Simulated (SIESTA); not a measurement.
## Input and output of a self-consistent single point for Ti₂Rh (P1, 3 atoms in the cell) (SIESTA)

Computed with SIESTA with GGA PBEsol, numerical atomic orbitals DZP, PseudoDojo PBEsol standard norm-conserving potentials (rewritten from UPF to PSML).

Input:

```
# files in the folder: Ti.psml Rh.psml (PseudoDojo PBEsol standard)
SystemName  Ti2Rh
SystemLabel ti2rh

NumberOfAtoms                3
NumberOfSpecies              2
%block ChemicalSpeciesLabel
  1 22 Ti
  2 45 Rh
%endblock ChemicalSpeciesLabel
LatticeConstant              1.0 Ang
%block LatticeVectors
    -1.525995000    1.525995000    4.907970000
     1.525995000   -1.525995000    4.907970000
     1.525995000    1.525995000   -4.907970000
%endblock LatticeVectors
AtomicCoordinatesFormat      ScaledCartesian
%block AtomicCoordinatesAndAtomicSpecies
     0.016869875    0.027564048    6.503349820  1
     0.000665334   -0.011261843    3.313076069  1
    -0.017535209   -0.016299153   -0.000485889  2
%endblock AtomicCoordinatesAndAtomicSpecies

XC.functional                GGA
XC.authors                   PBEsol
PAO.BasisSize                DZP
PAO.EnergyShift              0.01 Ry
MeshCutoff                   350 Ry
%block kgrid.MonkhorstPack
    7   0   0  0.0
    0   7   0  0.0
    0   0   9  0.0
%endblock kgrid.MonkhorstPack
OccupationFunction           FD
ElectronicTemperature        0.05 eV

MaxSCFIterations             150
SCF.Mixer.Method             Broyden
SCF.Mixer.Weight             0.25
SCF.Mixer.History            8
SCF.DM.Tolerance             1.0E-05
Diag.ParallelOverK           true
WriteForces                  true
Charge.Mulliken              end
```

Output (repeated stretches shortened):

```
reinit: Reading from file input.fdf

reinit: System Name: Ti2Rh
reinit: System Label: ti2rh

coor:   Atomic-coordinates input format  =     Cartesian coordinates
coor:                                          (in units of alat)

siesta: Atomic coordinates (Bohr) and species
siesta:      0.03188   0.05209  12.28955  1        1
siesta:      0.00126  -0.02128   6.26081  1        2
siesta:     -0.03314  -0.03080  -0.00092  2        3

siesta: System type = bulk

initatomlists: Number of atoms, orbitals, and projectors:      3    57    54

siesta: ******************** Simulation parameters ****************************
redata: Spin configuration                          = none
redata: Time-Reversal Symmetry                      = T
redata: Number of Atomic Species                    =        2
redata: Mesh Cutoff                                 =   350.0000 Ry
redata: Net charge of the system                    =     0.0000 |e|
redata: Min. number of SCF Iter                     =        0
redata: Max. number of SCF Iter                     =      150
redata: SCF convergence failure will abort job
redata: SCF mix quantity                            = Hamiltonian
redata: Mix DM or H after convergence               =   F
redata: Recompute H after scf cycle                 =   F
redata: Mix DM in first SCF step                    =   T
redata: No kicks to SCF
redata: DM Mixing Weight for Kicks                  =     0.5000
redata: Require Harris convergence for SCF          =   F
redata: Harris energy tolerance for SCF             =     0.000100 eV
redata: Require DM convergence for SCF              =   T
redata: DM tolerance for SCF                        =     0.000010
redata: Require EDM convergence for SCF             =   F
redata: EDM tolerance for SCF                       =     0.001000 eV
redata: Require H convergence for SCF               =   T
   [... lines left out ...]
diag: Parallel distribution                         =     1 x     1
diag: Used triangular part                          = Lower
diag: Absolute tolerance                            =  0.100E-15
diag: Orthogonalization factor                      =  0.100E-05
diag: Memory factor                                 =  1.0000

superc: Internal auxiliary supercell:     7 x     7 x     9  =     441
superc: Number of atoms, orbitals, and projectors:   1323  25137  23814

                        Single-point calculation

superc: Internal auxiliary supercell:     7 x     7 x     9  =     441
superc: Number of atoms, orbitals, and projectors:   1323  25137  23814

outcell: Unit cell vectors (Ang):
       -1.525995    1.525995    4.907970
        1.525995   -1.525995    4.907970
        1.525995    1.525995   -4.907970

outcell: Cell vector modules (Ang)   :    5.361482    5.361482    5.361482
outcell: Cell angles (23,13,12) (deg):    146.9275    146.9275     47.4711
outcell: Cell volume (Ang**3)        :     45.7160
new_DM -- step:     1
Initializing Density Matrix...

Attempting to read DM from file... Failed...
DM filled with atomic data:

InitMesh: MESH = 54 x 54 x 48 = 139968
InitMesh: Mesh cutoff (required, used) =   350.000   355.932 Ry

stepf: Fermi-Dirac step function
        iscf     Eharris(eV)        E_KS(eV)     FreeEng(eV)     dDmax    Ef(eV) dHmax(eV)
   scf:    1    -6262.504065    -6373.282437    -6373.293527  1.284202 -4.056808 37.701796
   scf:    2    -6235.052697    -6375.357686    -6375.398746  0.762296 -3.896289 31.061864
   scf:    3    -6431.596826    -6413.694180    -6413.712283  0.348830 -4.709592  5.915151
   scf:    4    -6388.801820    -6409.327347    -6409.336239  0.399972 -5.266815 13.762243
   scf:    5    -6416.651264    -6416.505323    -6416.517098  0.206001 -5.207788  0.509501
   scf:    6    -6416.521696    -6416.516978    -6416.528360  0.006932 -5.221352  0.099409
   [... 4 lines left out ...]
   scf:   11    -6416.517468    -6416.517474    -6416.528914  0.000084 -5.233091  0.001709
   scf:   12    -6416.517472    -6416.517473    -6416.528914  0.000033 -5.233323  0.001215
   scf:   13    -6416.517472    -6416.517473    -6416.528914  0.000021 -5.233466  0.000759
   scf:   14    -6416.517472    -6416.517472    -6416.528914  0.000012 -5.233556  0.000498
   scf:   15    -6416.517472    -6416.517472    -6416.528914  0.000008 -5.233605  0.000336
SCF Convergence by DM+H criterion
max |DM_out - DM_in|         :     0.0000078316
max |H_out - H_in|      (eV) :     0.0003364201
SCF cycle converged after 15 iterations

Using DM_out to compute the final energy and forces

siesta: E_KS(eV) =            -6416.5175

siesta: E_KS - E_eggbox =     -6416.5175

siesta: Atomic forces (eV/Ang):
     1   -0.167428   -0.300254   -0.083981
     2    0.021968    0.166019    0.084420
     3    0.145913    0.134555   -0.002930
   Tot    0.000454    0.000319   -0.002490
   Max    0.300254
   Res    0.149002    sqrt( Sum f_i^2 / 3N )
   Max    0.300254    constrained

Stress tensor Voigt[x,y,z,yz,xz,xy] (kbar):       72.11       72.39       73.51       -4.53       -2.01       -1.22
(Free)E + p*V (eV/cell)    -6418.6026
Target enthalpy (eV/cell)    -6416.5289

siesta: Program's energy decomposition (eV):
siesta: Ebs     =     -1317.658017
siesta: Eions   =      9532.753783
siesta: Ena     =      1467.540497
siesta: Ekin    =      2330.745003
siesta: Enl     =       210.217409
siesta: Eso     =         0.000000
siesta: Edftu   =         0.000000
siesta: DEna    =        87.472604
siesta: DUscf   =         2.651141
siesta: DUext   =         0.000000
siesta: Ex      =      -913.058120
siesta: Ec      =       -69.332223
siesta: Exc     =      -982.390343
siesta: Eharris =     -6416.517472
siesta: Etot    =     -6416.517472
siesta: FreeEng =     -6416.528914

siesta: Atomic forces (eV/Ang):
siesta:      1   -0.167428   -0.300254   -0.083981
siesta:      2    0.021968    0.166019    0.084420
siesta:      3    0.145913    0.134555   -0.002930
siesta: ----------------------------------------
siesta:    Tot    0.000454    0.000319   -0.002490

siesta: Stress tensor (static) (eV/Ang**3):
siesta:     0.045010   -0.000760   -0.001255
siesta:    -0.000760    0.045185   -0.002827
siesta:    -0.001255   -0.002826    0.045883

siesta: Cell volume =         45.715988 Ang**3

siesta: Pressure (static):
siesta:                Solid            Molecule  Units
siesta:          -0.00049402         -0.00047210  Ry/Bohr**3
siesta:          -0.04535917         -0.04334656  eV/Ang**3
siesta:         -72.67340277        -69.44885121  kBar

mulliken: Atomic and Orbital Populations:

Species: Ti
Atom  Qatom  Qorb
               3s      4s      4s      3py     3pz     3px     4py     4pz
               4px     3dxy    3dyz    3dz2    3dxz    3dx2-y2 3dxy    3dyz
               3dz2    3dxz    3dx2-y2
   1 11.823   1.890   0.240   0.180   1.982   1.973   1.981   0.324   0.321
              0.323   0.528   0.681   0.476   0.681   0.601  -0.060  -0.082

             -0.061  -0.082  -0.073
   2 11.822   1.890   0.240   0.180   1.981   1.974   1.981   0.324   0.320
              0.323   0.529   0.681   0.476   0.681   0.600  -0.060  -0.082

             -0.061  -0.082  -0.073

Species: Rh
Atom  Qatom  Qorb
               4s      5s      5s      4py     4pz     4px     5py     5pz
               5px     4dxy    4dyz    4dz2    4dxz    4dx2-y2 4dxy    4dyz
               4dz2    4dxz    4dx2-y2
   3 17.355   1.892   0.376   0.226   1.972   1.966   1.972   0.359   0.383
              0.359   1.641   1.665   1.384   1.665   1.468   0.014  -0.001

              0.003  -0.001   0.010

mulliken: Qtot =       41.000

Mulliken Atomic Populations:
Atom #   charge [q] valence [e]  Species
     1     0.177345   11.822655  Ti
     2     0.177575   11.822425  Ti
     3    -0.354919   17.354919  Rh
 Total    -0.000000
```

The run converged in 15 iterations.

The starting cell comes from a database of computed structures (which also holds hypothetical and non-ambient phases and stackings), without a prior relaxation at this level. Its atoms were displaced at random from the sites of space group no. 139. Spin polarisation is off. Values carry the incompleteness of an atom-centred basis. With a pressure of about -7 GPa the cell is away from its equilibrium volume at this level.

Cost on one core of a shared machine: roughly 2 min.
